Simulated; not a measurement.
Some atoms of an NVE trajectory of Ta (bcc), cell Ta54, begun in the crystal structure [in the run: it stayed crystalline; mean temperature 961 K (target 970 K); density 16.03 g/cm³, volume +4 % from the start crystal's; mean pressure -0.9 GPa against a target of 0]; time step 3.0 fs, velocity Verlet. Calculation: PBE (plane waves, PAW). On the run's last frame a denser k-mesh moved the forces by 0.092 eV/Å rms, the static pressure by 0.20 GPa and the free energy by 5 meV/atom, which is about how far such values are converged.

```tsv
atom	mass (u)	x y z (Å)	v (Å/fs)	F (eV/Å)
Ta39	180.948	6.56927 -0.04874 3.23799	-0.000729 0.002416 0.000204	1.0081 -2.4539 1.2066
Ta44	180.948	8.36088 4.53100 1.62244	-0.001591 0.000818 0.001239	-0.4303 1.6801 0.1631
Ta48	180.948	8.30378 4.69149 8.26502	0.000420 -0.000421 -0.001056	-0.0041 -0.4937 0.8367
Ta49	180.948	6.76156 6.33289 -0.05501	0.000705 0.003060 -0.001306	-0.4774 -0.1265 0.3088
```

Give their positions one step later.

x' = x + vΔt + FΔt²/(2m), with 1 eV/(Å·u) = 0.0096485 Å/fs².
```
atom              x' y' z' (Å)
----  ------------------------
Ta39  6.56732 -0.04208 3.23889
Ta44   8.35601 4.53386 1.62620
Ta48   8.30504 4.69010 8.26206
Ta49  6.76356 6.34204 -0.05885
```
